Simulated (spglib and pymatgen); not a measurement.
**NbCl₄F: one structure**

```
CELL_PARAMETERS angstrom
      8.27619     0.00000     0.00000
      3.29231     8.69339     0.00000
      3.79691     0.93574     9.23136
ATOMIC_POSITIONS crystal
  Nb 0.98660 0.20410 0.72780
  Nb 0.01340 0.79590 0.27220
  Nb 0.75820 0.26600 0.17220
  Nb 0.24180 0.73400 0.82780
  Cl 0.84210 0.46020 0.68730
  Cl 0.15790 0.53980 0.31270
  Cl 0.63180 0.51630 0.09850
  Cl 0.36820 0.48370 0.90150
  Cl 0.64460 0.28070 0.41590
  Cl 0.35540 0.71930 0.58410
  Cl 0.12010 0.14660 0.49400
  Cl 0.87990 0.85340 0.50600
  Cl 0.46610 0.82430 0.83550
  Cl 0.53390 0.17570 0.16450
  Cl 0.03870 0.29380 0.14070
  Cl 0.96130 0.70620 0.85930
  Cl 0.75900 0.75930 0.25480
  Cl 0.24100 0.24070 0.74520
  Cl 0.26690 0.87660 0.22550
  Cl 0.73310 0.12340 0.77450
  F  0.88370 0.21710 0.95350
  F  0.11630 0.78290 0.04650
  F  0.10460 0.97190 0.79700
  F  0.89540 0.02810 0.20300
```

Task: Give it as an XYZ file.

Result: 
```xyz
24
Lattice="8.2762 0.0000 0.0000 3.2923 8.6934 0.0000 3.7969 0.9357 9.2314" Properties=species:S:1:pos:R:3 pbc="T T T"
Nb    11.6006     2.4554     6.7186
Nb     3.7648     7.1738     2.5128
Nb     7.8046     2.4736     1.5896
Nb     7.5608     7.1556     7.6417
Cl    11.0941     4.6438     6.3447
Cl     4.2713     4.9853     2.8866
Cl     7.3027     4.5806     0.9093
Cl     8.0627     5.0486     8.3221
Cl     7.8381     2.8294     3.8393
Cl     7.5273     6.7997     5.3920
Cl     3.3523     1.7367     4.5603
Cl    12.0131     7.8924     4.6711
Cl     9.7437     7.9478     7.7128
Cl     5.6217     1.6814     1.5186
Cl     1.8218     2.6858     1.2989
Cl    13.5436     6.9434     7.9325
Cl     9.7489     6.8393     2.3521
Cl     5.6165     2.7898     6.8792
Cl     5.9512     7.8316     2.0817
Cl     9.4143     1.7975     7.1497
F     11.6488     2.7796     8.8021
F      3.7166     6.8496     0.4293
F      7.0916     9.1949     7.3574
F      8.2738     0.4342     1.8740
```

Structure: Materials Project mp-707060, relaxed with DFT. (spglib and pymatgen; tolerance 0.01 Å.)
